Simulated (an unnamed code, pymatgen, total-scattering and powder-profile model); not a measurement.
## Polymorphs of MgPbO2 by powder diffraction

Simulated with pymatgen: kinematic powder X-ray diffraction, neutral independent atoms without anomalous dispersion, Lorentz-polarisation factor of an unpolarised beam without monochromator; isotropic B of 0.24 Å² (Pb), 0.48 Å² (Mg) and 0.44 Å² (O). In this Laue class inequivalent planes fall at the same angle; a line is named by one strong member, which may differ between radiations.

Reference patterns for Cu Kα1 X-rays, λ = 1.54056 Å (the strongest 22 lines at most, each phase's strongest in the range = 100):

A. MgPbO2: R-3m, a = 3.277 Å, c = 17.032 Å, 12 atoms in the cell, 8.29 g/cm³.

```tsv
2θ (°)	d (Å)	I	hkl
15.60	5.6773	100.0	003
31.49	2.8386	29.4	006
31.94	2.7995	68.2	101
33.25	2.6925	71.8	012
38.07	2.3616	85.7	104
41.37	2.1805	39.2	015
48.04	1.8924	9.2	009
49.29	1.8472	15.7	107
53.78	1.7031	28.4	018
56.08	1.6386	27.1	110
58.59	1.5743	21.6	113
63.67	1.4604	13.5	1 0 10
65.74	1.4193	4.7	0 0 12
65.75	1.4191	22.6	116
66.01	1.4142	8.6	021
66.77	1.3998	10.3	202
69.04	1.3592	5.7	0 1 11
69.80	1.3463	13.3	024
72.03	1.3099	7.4	205
76.90	1.2388	13.3	119
77.86	1.2258	4.5	027
```

B. MgPbO2: P3m1, a = 3.428 Å, c = 6.327 Å, 4 atoms in the cell, 6.80 g/cm³.

```tsv
2θ (°)	d (Å)	I	hkl
13.99	6.3268	89.8	001
28.19	3.1634	34.1	002
30.08	2.9685	67.2	100
33.31	2.6874	100.0	101
41.69	2.1647	58.2	102
42.84	2.1089	5.6	003
53.23	1.7192	33.0	103
53.41	1.7139	21.5	110
55.50	1.6543	17.7	111
58.29	1.5817	4.2	004
61.48	1.5069	22.4	112
62.52	1.4843	8.2	200
64.42	1.4450	15.5	201
66.98	1.3959	12.3	104
69.95	1.3437	12.2	202
70.78	1.3301	8.1	113
75.00	1.2654	1.6	005
78.78	1.2138	10.3	203
```

All phases are invented structures, not known compounds.

Simulated profile: kinematic lines, pseudo-Voigt shape with a Gaussian part from the instrument and a Lorentzian part 0.9λ/(D cos θ) + 4ε tan θ from the sample; no absorption or asymmetry.

The scan: Cu Kα1 X-rays, λ = 1.5406 Å; 5° to 80° in steps of 0.02°; instrument width H² = U tan²θ + V tan θ + W with U = 0.011, V = -0.00297, W = 0.0096 deg²; strongest peak 3000 counts, Poisson noise, background 1 % of it at low angle. Picked peaks:

```csv
2θ (°),height
15.598,100.0
31.482,30.7
31.942,68.0
33.248,70.4
38.075,81.0
41.374,36.9
48.035,8.2
49.289,13.6
53.783,25.8
56.085,23.6
58.567,17.6
63.657,12.0
65.752,21.8
66.791,8.7
69.058,4.7
69.789,11.1
72.047,5.9
76.894,10.1
77.851,3.5
```

**Question.** Which of the listed phases is the sample?

A (MgPbO2, R-3m): its lines 003 (d = 5.677 Å) at 15.60°, 006 (d = 2.839 Å) at 31.48°, 101 (d = 2.800 Å) at 31.94° and 104 (d = 2.362 Å) at 38.07° stand free of the others.

The sample is form A alone (crystallites of 60 nm).

Measured cost of this study's runs, whether or not they are used above (MgPbO2), all on 4 threads of Arm Neoverse V2, shared host:

| program | run | level | atoms | k-mesh | cutoff | runs | wall time |
| --- | --- | --- | --- | --- | --- | --- | --- |
| pymatgen | X-ray powder pattern | – | – | – | – | 2 | 1.1 s each |
| unnamed code | cell relaxation | PBEsol | 4 | 9×9×9 | 420 eV | 1 | 8.9 s |
| unnamed code | cell relaxation | PBEsol | 4 | 8×8×5 | 420 eV | 1 | 13 s |

[Logs are printed without paths, hosts, clocks, repeated set-up lines and the standing remarks that a program may print on its own settings, such as how far it seeks lower states.]

[A formula made up here can match a known compound.]
